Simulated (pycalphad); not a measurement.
All values are pycalphad results on the COST 507 light-alloy database (1999) (1 atm), not direct measurements. The database dates from 1999; later assessments differ in places, in temperatures and in the compounds included. Kinetics are ignored, which matters at the lower temperatures.

Molar enthalpy of Zr-63.68Sn (wt.%) in equilibrium (SER reference):

```json
[
 {"T (°C)": "1727", "H (kJ/mol)": "49.66", "phases": "LIQUID"},
 {"T (°C)": "1702", "H (kJ/mol)": "48.81", "phases": "LIQUID"},
 {"T (°C)": "1652", "H (kJ/mol)": "41.42", "phases": "LIQUID + SN3ZR5"},
 {"T (°C)": "1577", "H (kJ/mol)": "26.64", "phases": "LIQUID + SN3ZR5"},
 {"T (°C)": "1502", "H (kJ/mol)": "14.73", "phases": "LIQUID + SN3ZR5"},
 {"T (°C)": "1427", "H (kJ/mol)": "4.86", "phases": "LIQUID + SN3ZR5"},
 {"T (°C)": "1352", "H (kJ/mol)": "-3.35", "phases": "LIQUID + SN3ZR5"},
 {"T (°C)": "1277", "H (kJ/mol)": "-10.11", "phases": "LIQUID + SN3ZR5"},
 {"T (°C)": "1202", "H (kJ/mol)": "-15.62", "phases": "SN3ZR5 + LIQUID"},
 {"T (°C)": "1152", "H (kJ/mol)": "-47.76", "phases": "SN2ZR + SN3ZR5"},
 {"T (°C)": "1127", "H (kJ/mol)": "-48.56", "phases": "SN2ZR + SN3ZR5"},
 {"T (°C)": "1052", "H (kJ/mol)": "-50.96", "phases": "SN2ZR + SN3ZR5"},
 {"T (°C)": "977", "H (kJ/mol)": "-53.35", "phases": "SN2ZR + SN3ZR5"},
 {"T (°C)": "902", "H (kJ/mol)": "-55.71", "phases": "SN2ZR + SN3ZR5"},
 {"T (°C)": "827", "H (kJ/mol)": "-58.06", "phases": "SN2ZR + SN3ZR5"},
 {"T (°C)": "752", "H (kJ/mol)": "-60.39", "phases": "SN2ZR + SN3ZR5"},
 {"T (°C)": "677", "H (kJ/mol)": "-62.69", "phases": "SN2ZR + SN3ZR5"},
 {"T (°C)": "602", "H (kJ/mol)": "-64.97", "phases": "SN2ZR + SN3ZR5"},
 {"T (°C)": "527", "H (kJ/mol)": "-67.23", "phases": "SN2ZR + SN3ZR5"},
 {"T (°C)": "452", "H (kJ/mol)": "-69.47", "phases": "SN2ZR + SN3ZR5"},
 {"T (°C)": "377", "H (kJ/mol)": "-71.67", "phases": "SN2ZR + SN3ZR5"},
 {"T (°C)": "302", "H (kJ/mol)": "-73.85", "phases": "SN2ZR + SN3ZR5"},
 {"T (°C)": "227", "H (kJ/mol)": "-75.98", "phases": "SN2ZR + SN3ZR5"}
]
```

Cooling from 1702 °C to 1152 °C, across the freezing range, releases 96.6 kJ/mol, or 903 J/g. The slope is 34 J/(mol K) in the liquid and 32 J/(mol K) just below the solidus, where it includes any heat of precipitation. Liquidus 1680 °C, solidus 1160 °C. Changes were sought between steps of 25 K, so a narrower field can be missed.

Database names, with the compositions (at.%) that they take in these runs: SN3ZR5: Zr 62 Sn 38; SN2ZR: Sn 67 Zr 33.
